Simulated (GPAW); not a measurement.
**1T-HgClI monolayer in an electric field**

Aim: the dipole that a field along the normal induces in 1T-HgClI monolayer.

Method: GPAW, PAW setups; layer in a repeated cell with vacuum, relaxation of atoms and in-plane cell, in the first sound run; inputs show where later runs differ, in GPAW 26.7.0.

Report form: the programs' logs are mostly left out.

## (1) Set-up

The cell holds 3 atoms: 1 I, 1 Hg and 1 Cl. Its edges and angles: a = 3.451 Å, b = 3.451 Å, c = 20.906 Å, α = 90.0°, β = 90.0°, γ = 120.0°. Vacuum lies along c.

## (2) Relaxing the atoms

The atoms are relaxed first, since the surface dipole, and with it the work function, follows the positions of the outer layers.

run.py reads:

```python
import json
import numpy as np
from ase import Atoms
from ase.filters import FrechetCellFilter
from ase.optimize import BFGS
from gpaw import GPAW, PW

slab = Atoms(
    ['I', 'Hg', 'Cl'],
    positions=[
        [1.72541, 0.99616, 9.00000],
        [0.00000, 0.00000, 10.76848],
        [-0.00000, 1.99233, 11.90561]],
    cell=[[3.45081, 0.0, 0.0], [-1.72541, 2.98849, 0.0], [0.0, 0.0, 20.9056]],
    pbc=[True, True, True])

slab.calc = GPAW(mode=PW(600), xc='PBE', kpts={'size': (9, 9, 1), 'gamma': True},
                 occupations={'name': 'fermi-dirac', 'width': 0.05}, nbands='160%',
                 convergence={'density': 1e-05}, maxiter=200,
                 symmetry={'tolerance': 1e-3}, txt='slab.txt')
result = {}
# The in-plane cell is free; stress needs a cell that repeats along all three vectors
path = []
opt = BFGS(FrechetCellFilter(slab, mask=[1, 1, 0, 0, 0, 1]), maxstep=0.2)
opt.attach(lambda: path.append((slab.get_potential_energy(), slab.positions.tolist(), slab.get_forces().tolist())))
result['relaxed'] = bool(opt.run(fmax=0.02, steps=45))
result['path'] = path
result['cell'] = slab.cell.tolist()
print('in-plane lattice', slab.cell.cellpar().round(4)[[0, 1, 5]])
energy = slab.get_potential_energy()
fermi = slab.calc.get_fermi_level()
v = slab.calc.get_electrostatic_potential().mean((0, 1)) - fermi
n = slab.calc.get_pseudo_density().mean((0, 1))
L = slab.cell[2, 2]
z = np.arange(len(v)) * L / len(v)
low, high = slab.positions[:, 2].min(), slab.positions[:, 2].max()
below, above = np.interp([low - 6.8, high + 6.8], z, v)
slopes = [np.interp(x, z, np.gradient(v, z)) for x in (low - 6.8, high + 6.8)]
eps = np.array([[slab.calc.get_eigenvalues(k, s) for k in range(len(slab.calc.get_ibz_k_points()))]
                for s in range(slab.calc.get_number_of_spins())]) - fermi
top, bottom = eps[eps < 0].max(), eps[eps > 0].min()
dipole = slab.get_dipole_moment()[2]
print(f'energy {energy:.4f} eV, Fermi level {fermi:.4f} eV, dipole {dipole:.5f} e A')
print(f'potential 6.8 A off the faces, from the Fermi level: lower {below:.4f} eV, upper {above:.4f} eV')
print(f'slope of the potential there: lower {slopes[0]:.5f}, upper {slopes[1]:.5f} eV/A')
print(f'nearest levels on the mesh: {top:.4f} and {bottom:.4f} eV')
print('magnetic moment', round(slab.get_magnetic_moment(), 3))
result.update(energy=energy, fermi=fermi, dipole=dipole, below=below, above=above, slopes=slopes, edges=[top, bottom],
              z=z.tolist(), v=v.tolist(), n=n.tolist(), positions=slab.positions.tolist(),
              forces=slab.get_forces(apply_constraint=False).tolist(), moments=slab.get_magnetic_moments().tolist())
json.dump(result, open('result.json', 'w'))
```

The run is started by

```bash
OMP_NUM_THREADS=1 OPENBLAS_NUM_THREADS=1 python run.py
```

Wall time 17 min (1 thread of Arm Neoverse V1, shared host); peak memory 0.49 GiB.

Numbers from this step:

- dipole along the normal: -0.08632 e·Å
- levels nearest the Fermi level on the mesh: -0.8444, 0.7941 eV from the Fermi level

The electrostatic potential energy of an electron (without an applied field's), less the Fermi level, planar mean by z:

| z (Å) | electrostatic potential energy of an electron (without an applied field's), less the Fermi level, planar mean (eV) |
| --- | --- |
| 0.0 | 5.62 |
| 0.5 | 5.59 |
| 1.0 | 5.57 |
| 1.5 | 5.55 |
| 2.0 | 5.52 |
| 2.5 | 5.50 |
| 3.0 | 5.47 |
| 3.5 | 5.45 |
| 4.0 | 5.42 |
| 4.5 | 5.40 |
| 5.0 | 5.37 |
| 5.5 | 5.35 |
| 6.0 | 5.32 |
| 6.5 | 5.26 |
| 7.0 | 5.09 |
| 7.5 | 4.44 |
| 8.0 | 1.75 |
| 8.5 | -7.01 |
| 9.0 | -13.2 |
| 9.5 | -4.07 |
| 10.0 | -2.08 |
| 10.5 | -8.61 |
| 11.0 | -7.20 |
| 11.5 | -2.60 |
| 12.0 | -8.60 |
| 12.5 | -0.983 |
| 13.0 | 4.58 |
| 13.5 | 5.71 |
| 14.0 | 5.90 |
| 14.5 | 5.92 |
| 15.0 | 5.90 |
| 15.5 | 5.88 |
| 16.0 | 5.86 |
| 16.5 | 5.83 |
| 17.0 | 5.81 |
| 17.5 | 5.78 |
| 18.0 | 5.76 |
| 18.5 | 5.74 |
| 19.0 | 5.71 |
| 19.5 | 5.69 |
| 20.0 | 5.66 |
| 20.5 | 5.64 |

Pseudo valence density, planar mean against z:

| z (Å) | pseudo valence density, planar mean (e/Å³) |
| --- | --- |
| 5 | 2.4e-5 |
| 6 | 4.7e-4 |
| 7 | 0.00918 |
| 8 | 0.143 |
| 9 | 0.150 |
| 10 | 0.332 |
| 11 | 0.851 |
| 12 | 0.315 |
| 13 | 0.0877 |
| 14 | 0.00320 |
| 15 | 1.2e-4 |

The relaxation lowered the energy of the cell by 4.44 eV (energies extrapolated to zero smearing; the optimiser's log prints free energies). The largest force left on a free atom is 0.010 eV/Å.

## (3) The slab's potential

With the geometry fixed, the planar mean of the potential gives the vacuum level on each side.

This step: GPAW, PAW setups; slab in vacuum (GPAW 26.7.0).

The cell differs from the one that the last finished run ended in (c 20.906 → 21.172 Å).

run.py: that of step 2 with these lines changed.

```diff
@@ -3,4 +3,2 @@
 from ase import Atoms
-from ase.filters import FrechetCellFilter
-from ase.optimize import BFGS
 from gpaw import GPAW, PW
@@ -10,21 +8,14 @@
     positions=[
-        [1.72541, 0.99616, 9.00000],
-        [0.00000, 0.00000, 10.76848],
-        [-0.00000, 1.99233, 11.90561]],
-    cell=[[3.45081, 0.0, 0.0], [-1.72541, 2.98849, 0.0], [0.0, 0.0, 20.9056]],
-    pbc=[True, True, True])
+        [2.10502, 1.21533, 9.00000],
+        [-0.00000, -0.00000, 10.79079],
+        [0.00000, 2.43067, 12.17149]],
+    cell=[[4.21003, 0.0, 0.0], [-2.10502, 3.646, 0.0], [0.0, 0.0, 21.1715]],
+    pbc=[True, True, False])
 
-slab.calc = GPAW(mode=PW(600), xc='PBE', kpts={'size': (9, 9, 1), 'gamma': True},
+slab.calc = GPAW(mode=PW(400), xc='PBE', kpts={'size': (9, 9, 1), 'gamma': True},
                  occupations={'name': 'fermi-dirac', 'width': 0.05}, nbands='160%',
                  convergence={'density': 1e-05}, maxiter=200,
+                 poissonsolver={'dipolelayer': 'xy'},
                  symmetry={'tolerance': 1e-3}, txt='slab.txt')
 result = {}
-# The in-plane cell is free; stress needs a cell that repeats along all three vectors
-path = []
-opt = BFGS(FrechetCellFilter(slab, mask=[1, 1, 0, 0, 0, 1]), maxstep=0.2)
-opt.attach(lambda: path.append((slab.get_potential_energy(), slab.positions.tolist(), slab.get_forces().tolist())))
-result['relaxed'] = bool(opt.run(fmax=0.02, steps=45))
-result['path'] = path
-result['cell'] = slab.cell.tolist()
-print('in-plane lattice', slab.cell.cellpar().round(4)[[0, 1, 5]])
 energy = slab.get_potential_energy()
```

It took 40 s on 1 thread; peak memory 0.23 GiB.

Numbers from this step:

```yaml
dipole_along_the_normal: -0.06670 e·Å
levels_nearest_the_fermi_level_on_the_mesh: -0.8468, 0.7962 eV from the Fermi level
upper_work_function: 6.027 eV
lower_work_function: 5.240 eV
upper_ionisation_energy: 6.874 eV
```

Table of electrostatic potential energy of an electron (without an applied field's), less the Fermi level, planar mean by z:

| z (Å) | electrostatic potential energy of an electron (without an applied field's), less the Fermi level, planar mean (eV) |
| --- | --- |
| 0.0 | 5.63 |
| 0.5 | 5.24 |
| 1.0 | 5.24 |
| 1.5 | 5.24 |
| 2.0 | 5.24 |
| 2.5 | 5.24 |
| 3.0 | 5.24 |
| 3.5 | 5.24 |
| 4.0 | 5.24 |
| 4.5 | 5.24 |
| 5.0 | 5.24 |
| 5.5 | 5.24 |
| 6.0 | 5.23 |
| 6.5 | 5.21 |
| 7.0 | 5.10 |
| 7.5 | 4.61 |
| 8.0 | 2.57 |
| 8.5 | -4.78 |
| 9.0 | -13.6 |
| 9.5 | -5.77 |
| 10.0 | -1.60 |
| 10.5 | -7.36 |
| 11.0 | -8.45 |
| 11.5 | -2.72 |
| 12.0 | -7.54 |
| 12.5 | -3.03 |
| 13.0 | 4.06 |
| 13.5 | 5.66 |
| 14.0 | 5.95 |
| 14.5 | 6.01 |
| 15.0 | 6.02 |
| 15.5 | 6.03 |
| 16.0 | 6.03 |
| 16.5 | 6.03 |
| 17.0 | 6.03 |
| 17.5 | 6.03 |
| 18.0 | 6.03 |
| 18.5 | 6.03 |
| 19.0 | 6.03 |
| 19.5 | 6.03 |
| 20.0 | 6.03 |
| 20.5 | 6.03 |
| 21.0 | 5.83 |

Pseudo valence density, planar mean against z:

| z (Å) | pseudo valence density, planar mean (e/Å³) |
| --- | --- |
| 5.5 | 8.5e-5 |
| 6.0 | 3.7e-4 |
| 6.5 | 0.00158 |
| 7.0 | 0.00717 |
| 7.5 | 0.0306 |
| 8.0 | 0.114 |
| 8.5 | 0.239 |
| 9.0 | 0.139 |
| 9.5 | 0.289 |
| 10.0 | 0.300 |
| 10.5 | 0.862 |
| 11.0 | 1.02 |
| 11.5 | 0.397 |
| 12.0 | 0.337 |
| 12.5 | 0.299 |
| 13.0 | 0.116 |
| 13.5 | 0.0240 |
| 14.0 | 0.00441 |
| 14.5 | 8.3e-4 |
| 15.0 | 1.7e-4 |
| 15.5 | 3.2e-5 |

The layer is gapped, so the Fermi level lies somewhere inside the gap, set by smearing and numerics, and these work functions are no property of the material; the band edges below the vacuum level are. The potential is flat to 4.1e-5 eV/Å where it is read, so the vacuum is wide enough.

## (4) In a field

A uniform field along the normal polarises the slab; the atoms stay fixed, so this is the electronic response alone.

run.py: that of step 3 with these lines changed.

```diff
@@ -4,2 +4,3 @@
 from gpaw import GPAW, PW
+from gpaw.external import ConstantElectricField
 
@@ -18,2 +19,3 @@
                  poissonsolver={'dipolelayer': 'xy'},
+                 external=ConstantElectricField(-0.2, [0, 0, 1]),
                  symmetry={'tolerance': 1e-3}, txt='slab.txt')
```

Run time: 2.5 min. Hardware: 1 thread; peak memory 0.37 GiB.

This step gave:

```
dipole along the normal                                         : -0.1479 e·Å
levels nearest the Fermi level on the mesh                      : -0.8341, 0.7842 eV from the Fermi level
potential below the slab, the applied field's own ramp left out : 4.700 eV from the Fermi level
potential above the slab, the applied field's own ramp left out : 6.443 eV from the Fermi level
```

Electrostatic potential energy of an electron (without an applied field's), less the Fermi level, planar mean against z:

| z (Å) | electrostatic potential energy of an electron (without an applied field's), less the Fermi level, planar mean (eV) |
| --- | --- |
| 0.0 | 5.57 |
| 0.5 | 4.70 |
| 1.0 | 4.70 |
| 1.5 | 4.70 |
| 2.0 | 4.70 |
| 2.5 | 4.70 |
| 3.0 | 4.70 |
| 3.5 | 4.70 |
| 4.0 | 4.70 |
| 4.5 | 4.70 |
| 5.0 | 4.70 |
| 5.5 | 4.70 |
| 6.0 | 4.69 |
| 6.5 | 4.67 |
| 7.0 | 4.57 |
| 7.5 | 4.11 |
| 8.0 | 2.11 |
| 8.5 | -5.17 |
| 9.0 | -13.9 |
| 9.5 | -5.98 |
| 10.0 | -1.72 |
| 10.5 | -7.38 |
| 11.0 | -8.39 |
| 11.5 | -2.57 |
| 12.0 | -7.31 |
| 12.5 | -2.72 |
| 13.0 | 4.43 |
| 13.5 | 6.06 |
| 14.0 | 6.37 |
| 14.5 | 6.43 |
| 15.0 | 6.44 |
| 15.5 | 6.44 |
| 16.0 | 6.44 |
| 16.5 | 6.44 |
| 17.0 | 6.44 |
| 17.5 | 6.44 |
| 18.0 | 6.44 |
| 18.5 | 6.44 |
| 19.0 | 6.44 |
| 19.5 | 6.44 |
| 20.0 | 6.44 |
| 20.5 | 6.44 |
| 21.0 | 6.00 |

Force by atom:

| atom | x (eV/Å) | y (eV/Å) | z (eV/Å) | size |
| --- | --- | --- | --- | --- |
| I1 | 0.0000 | 0.0000 | 0.0251 | 0.0251 |
| Hg2 | 0.0000 | 0.0000 | -0.0698 | 0.0698 |
| Cl3 | 0.0000 | 0.0000 | 0.0450 | 0.0450 |

The dipole is now -0.148 e Å, against -0.067 in the run without a field.

## (5) Field on

run.py: that of step 4 with these lines changed.

```diff
@@ -19,3 +19,3 @@
                  poissonsolver={'dipolelayer': 'xy'},
-                 external=ConstantElectricField(-0.2, [0, 0, 1]),
+                 external=ConstantElectricField(-0.1, [0, 0, 1]),
                  symmetry={'tolerance': 1e-3}, txt='slab.txt')
```

The job ended after 2.5 min (1 thread; peak memory 0.37 GiB).

Numbers from this step:

- dipole along the normal: -0.1073 e·Å
- levels nearest the Fermi level on the mesh: -0.8400, 0.7908 eV from the Fermi level
- potential below the slab, the applied field's own ramp left out: 4.970 eV from the Fermi level
- potential above the slab, the applied field's own ramp left out: 6.235 eV from the Fermi level

The electrostatic potential energy of an electron (without an applied field's), less the Fermi level, planar mean by z:

| z (Å) | electrostatic potential energy of an electron (without an applied field's), less the Fermi level, planar mean (eV) |
| --- | --- |
| 0.0 | 5.60 |
| 0.5 | 4.97 |
| 1.0 | 4.97 |
| 1.5 | 4.97 |
| 2.0 | 4.97 |
| 2.5 | 4.97 |
| 3.0 | 4.97 |
| 3.5 | 4.97 |
| 4.0 | 4.97 |
| 4.5 | 4.97 |
| 5.0 | 4.97 |
| 5.5 | 4.97 |
| 6.0 | 4.96 |
| 6.5 | 4.94 |
| 7.0 | 4.83 |
| 7.5 | 4.36 |
| 8.0 | 2.34 |
| 8.5 | -4.97 |
| 9.0 | -13.7 |
| 9.5 | -5.87 |
| 10.0 | -1.66 |
| 10.5 | -7.37 |
| 11.0 | -8.42 |
| 11.5 | -2.64 |
| 12.0 | -7.42 |
| 12.5 | -2.88 |
| 13.0 | 4.25 |
| 13.5 | 5.86 |
| 14.0 | 6.16 |
| 14.5 | 6.22 |
| 15.0 | 6.23 |
| 15.5 | 6.23 |
| 16.0 | 6.23 |
| 16.5 | 6.23 |
| 17.0 | 6.23 |
| 17.5 | 6.23 |
| 18.0 | 6.24 |
| 18.5 | 6.24 |
| 19.0 | 6.24 |
| 19.5 | 6.24 |
| 20.0 | 6.24 |
| 20.5 | 6.24 |
| 21.0 | 5.91 |

The dipole is now -0.107 e Å, against -0.067 in the run without a field.

## (6) In a field

run.py: that of step 5 with these lines changed.

```diff
@@ -19,3 +19,3 @@
                  poissonsolver={'dipolelayer': 'xy'},
-                 external=ConstantElectricField(-0.1, [0, 0, 1]),
+                 external=ConstantElectricField(-0.05, [0, 0, 1]),
                  symmetry={'tolerance': 1e-3}, txt='slab.txt')
```

It took 2.5 min on 1 thread; peak memory 0.37 GiB.

## (7) Field on

run.py: that of step 6 with these lines changed.

```diff
@@ -19,3 +19,3 @@
                  poissonsolver={'dipolelayer': 'xy'},
-                 external=ConstantElectricField(-0.05, [0, 0, 1]),
+                 external=ConstantElectricField(0.05, [0, 0, 1]),
                  symmetry={'tolerance': 1e-3}, txt='slab.txt')
```

It took 2.5 min on 1 thread; peak memory 0.37 GiB.

Table of electrostatic potential energy of an electron (without an applied field's), less the Fermi level, planar mean by z:

z (Å), electrostatic potential energy of an electron (without an applied field's), less the Fermi level, planar mean (eV) and a bar from the least value:
```
        0        5.6 ##############################
        1        5.4 #############################
        2        5.4 #############################
        3        5.4 #############################
        4        5.4 #############################
        5        5.4 #############################
        6        5.4 #############################
        7        5.2 #############################
        8        2.7 #########################
        9      -13.5 
       10       -1.6 ##################
       11       -8.5 ########
       12       -7.6 #########
       13        4.0 ###########################
       14        5.9 ##############################
       15        5.9 ##############################
       16        5.9 ##############################
       17        5.9 ##############################
       18        5.9 ##############################
       19        5.9 ##############################
       20        5.9 ##############################
       21        5.8 ##############################
```

## (8) In a field

run.py: that of step 7 with these lines changed.

```diff
@@ -19,3 +19,3 @@
                  poissonsolver={'dipolelayer': 'xy'},
-                 external=ConstantElectricField(0.05, [0, 0, 1]),
+                 external=ConstantElectricField(0.1, [0, 0, 1]),
                  symmetry={'tolerance': 1e-3}, txt='slab.txt')
```

Elapsed: 2.5 min, on 1 thread; peak memory 0.37 GiB.

Electrostatic potential energy of an electron (without an applied field's), less the Fermi level, planar mean against z:

| z (Å) | electrostatic potential energy of an electron (without an applied field's), less the Fermi level, planar mean (eV) |
| --- | --- |
| 0 | 5.67 |
| 1 | 5.51 |
| 2 | 5.51 |
| 3 | 5.51 |
| 4 | 5.51 |
| 5 | 5.51 |
| 6 | 5.50 |
| 7 | 5.36 |
| 8 | 2.81 |
| 9 | -13.4 |
| 10 | -1.55 |
| 11 | -8.48 |
| 12 | -7.65 |
| 13 | 3.88 |
| 14 | 5.75 |
| 15 | 5.82 |
| 16 | 5.82 |
| 17 | 5.82 |
| 18 | 5.82 |
| 19 | 5.82 |
| 20 | 5.82 |
| 21 | 5.74 |

The dipole is now -0.0261 e Å, against -0.067 in the run without a field.

## (9) Field on

run.py: that of step 8 with these lines changed.

```diff
@@ -19,3 +19,3 @@
                  poissonsolver={'dipolelayer': 'xy'},
-                 external=ConstantElectricField(0.1, [0, 0, 1]),
+                 external=ConstantElectricField(0.2, [0, 0, 1]),
                  symmetry={'tolerance': 1e-3}, txt='slab.txt')
```

Wall time 2.6 min (1 thread); peak memory 0.37 GiB.

Electrostatic potential energy of an electron (without an applied field's), less the Fermi level, planar mean against z:

| z (Å) | electrostatic potential energy of an electron (without an applied field's), less the Fermi level, planar mean (eV) |
| --- | --- |
| 0 | 5.70 |
| 1 | 5.79 |
| 2 | 5.79 |
| 3 | 5.79 |
| 4 | 5.79 |
| 5 | 5.78 |
| 6 | 5.78 |
| 7 | 5.63 |
| 8 | 3.04 |
| 9 | -13.3 |
| 10 | -1.49 |
| 11 | -8.51 |
| 12 | -7.77 |
| 13 | 3.70 |
| 14 | 5.55 |
| 15 | 5.61 |
| 16 | 5.61 |
| 17 | 5.61 |
| 18 | 5.61 |
| 19 | 5.61 |
| 20 | 5.61 |
| 21 | 5.66 |

The dipole is now 0.0145 e Å, against -0.067 in the run without a field.

## (10) In a field

run.py: that of step 9 with these lines changed.

```diff
@@ -19,3 +19,3 @@
                  poissonsolver={'dipolelayer': 'xy'},
-                 external=ConstantElectricField(0.2, [0, 0, 1]),
+                 external=ConstantElectricField(0.3, [0, 0, 1]),
                  symmetry={'tolerance': 1e-3}, txt='slab.txt')
```

Elapsed: 2.7 min, on 1 thread; peak memory 0.37 GiB.

The dipole is now 0.0553 e Å, against -0.067 in the run without a field.

## (11) The series

The members are put on one axis.

This step: induced dipole against applied field (GPAW 26.7.0).

The dipole along the normal by field:

| field (V/Å) | dipole along the normal (e·Å) |
| --- | --- |
| -0.200 | -0.148 |
| -0.100 | -0.107 |
| -0.050 | -0.0870 |
| 0.000 | -0.0667 |
| 0.050 | -0.0465 |
| 0.100 | -0.0261 |
| 0.200 | 0.0145 |
| 0.300 | 0.0553 |

## (12) A changed run

One more run, with changed settings.

This step: GPAW, PAW setups; slab in vacuum (GPAW 26.7.0).

run.py: that of step 10 with these lines changed.

```diff
@@ -4,3 +4,2 @@
 from gpaw import GPAW, PW
-from gpaw.external import ConstantElectricField
 
@@ -13,3 +12,3 @@
     cell=[[4.21003, 0.0, 0.0], [-2.10502, 3.646, 0.0], [0.0, 0.0, 21.1715]],
-    pbc=[True, True, False])
+    pbc=[True, True, True])
 
@@ -17,5 +16,4 @@
                  occupations={'name': 'fermi-dirac', 'width': 0.05}, nbands='160%',
-                 convergence={'density': 1e-05}, maxiter=200,
+                 convergence={'density': 1e-05}, maxiter=100,
                  poissonsolver={'dipolelayer': 'xy'},
-                 external=ConstantElectricField(0.3, [0, 0, 1]),
                  symmetry={'tolerance': 1e-3}, txt='slab.txt')
```

It took 0.93 s on 1 thread; peak memory 0.14 GiB.

The run ended with an error.

The fault put into the input: a dipole layer in a cell that repeats along the normal (pbc_z = true).

## (13) What came out

```
work function, upper and lower face (Fermi level placed in the gap by the smearing) : 6.027 and 5.240 eV
ionisation energy from the upper face (highest filled level on the mesh)            : 6.87 eV
electron affinity from the upper face (lowest empty Kohn-Sham level on the mesh)    : 5.23 eV
dipole along the normal                                                             : -0.0667 e Å
induced dipole per field                                                            : 0.406 e Å per V/Å
out-of-plane polarisability per area, α/(ε0 A)                                      : 4.79 Å
```

In words: The field induces 0.406 e Å per V/Å, a polarisable thickness α/(ε0 A) of 4.79 Å beside 3.17 Å between the outermost nuclei. A perfect conductor would give the distance between its two image planes; a dielectric of thickness t gives t(1 - 1/ε). The two faces differ by 0.79 eV, the step that the slab's dipole makes (e p/(ε0 A) gives 0.79 eV), so the dipole layer is needed. The levels nearest the Fermi level on the mesh lie 1.64 eV apart, so the slab is gapped there: the smearing puts the Fermi level inside the gap, and from either face the ionisation energy is the work function plus 0.85 eV. Both are Kohn-Sham levels on the mesh, and semilocal gaps are too small, so the affinity tends to come out too large and the ionisation energy too small. The induced dipole is linear in the field over this range. The starting lattice was a guess from atomic radii; the relaxation moved it by 22 %. With elements this heavy, spin-orbit coupling can move band edges by tenths of an eV. The relaxation of atoms and cell ran in a fully periodic cell without the dipole layer, so the atoms of this polar layer felt a small spurious field. The layer's cell and atoms come from the relaxation; spin-orbit coupling and temperature are left out.

[Logs are printed without paths, hosts, clocks, repeated set-up lines and the standing remarks that a program may print on its own settings, such as how far it seeks lower states.]

[Hosts, paths, dates, database ids (printed as entryN), source tags and the programs' standing remarks are cut or masked in the printed files.]
